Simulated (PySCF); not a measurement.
SbH2F, SMILES [SbH2][F].

Geometry: PBE0-D3(BJ)/def2-TZVP. The def2 effective core potentials stand for the cores of Sb; spin–orbit coupling is left out.

Level of theory: HF/def2-TZVPD in PySCF.

Symmetry labels are those of the subgroup Cs that the program uses (full group Cs).

Computed valence orbital energies around the gap with their symmetry:
```json
[
 {"orbital": "HOMO−7", "symmetry": "A'", "energy (eV)": "-44.89"},
 {"orbital": "HOMO−6", "symmetry": "A'", "energy (eV)": "-41.09"},
 {"orbital": "HOMO−5", "symmetry": "A'", "energy (eV)": "-20.88"},
 {"orbital": "HOMO−4", "symmetry": "A'", "energy (eV)": "-16.85"},
 {"orbital": "HOMO−3", "symmetry": "A\"", "energy (eV)": "-16.80"},
 {"orbital": "HOMO−2", "symmetry": "A'", "energy (eV)": "-16.03"},
 {"orbital": "HOMO−1", "symmetry": "A\"", "energy (eV)": "-12.80"},
 {"orbital": "HOMO", "symmetry": "A'", "energy (eV)": "-10.40"},
 {"orbital": "LUMO", "symmetry": "A'", "energy (eV)": "1.11"},
 {"orbital": "LUMO+1", "symmetry": "A'", "energy (eV)": "1.79"},
 {"orbital": "LUMO+2", "symmetry": "A\"", "energy (eV)": "2.12"},
 {"orbital": "LUMO+3", "symmetry": "A'", "energy (eV)": "3.53"}
]
```
